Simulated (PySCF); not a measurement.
Gas-phase reaction: 3 SnHCl + 6 H ⇌ SnHCl3 + 2 SnH4

Computed with PySCF and rigid-rotor harmonic-oscillator thermochemistry at 1 bar. † marks an energy on the PBE0/def2-TZVP geometry and frequencies. MP2 and CCSD(T) freeze the core. Open shells (unrestricted): H (multiplicity 2); the rest are closed-shell singlets. B3LYP is the form with VWN-RPA correlation. Sn: scalar-relativistic def2 core potential, no spin-orbit coupling. SnHCl, SnHCl3: computed as isolated molecules; such fragments, hydroxides, amides, oligomers or adducts are transient or little studied in the gas. MP2 isn't extrapolated to the basis-set limit; its ΔH°(298 K) is -1329.9 kJ in def2-SVP and -1338.8 kJ in def2-TZVPP. CCSD(T) isn't extrapolated to the basis-set limit; its ΔH°(298 K) is -1370.1 kJ in def2-SVP and -1419.8 kJ in def2-TZVPP. The harmonic model lacks anharmonicity and excited electronic states, which grow with temperature; levels with a mode under 35 cm⁻¹ are left out. Soft modes under 120 cm⁻¹ make the harmonic entropy rough for SnHCl3.

```csv
level,"ΔE electronic, kJ","ΔH°(298 K), kJ","ΔS°(298 K), J/K","ΔG°(1600 K), kJ"
B3LYP/def2-TZVP†,-1431,-1344,-707,-160
CCSD(T)/def2-TZVPP†,-1507,-1420,-707,-236
HF/def2-TZVP†,-1177,-1090,-707,94
M06-2X/def2-TZVP†,-1454,-1367,-707,-183
MP2/def2-SVP†,-1417,-1330,-707,-146
MP2/def2-TZVPP†,-1426,-1339,-707,-155
r2SCAN/def2-TZVP†,-1474,-1387,-707,-203
LDA/def2-TZVP†,-1621,-1534,-707,-350
ωB97M-V/def2-TZVP†,-1492,-1405,-707,-222
```
ΔH° is lowest at LDA/def2-TZVP† and highest at HF/def2-TZVP†. No reference value is set beside these.
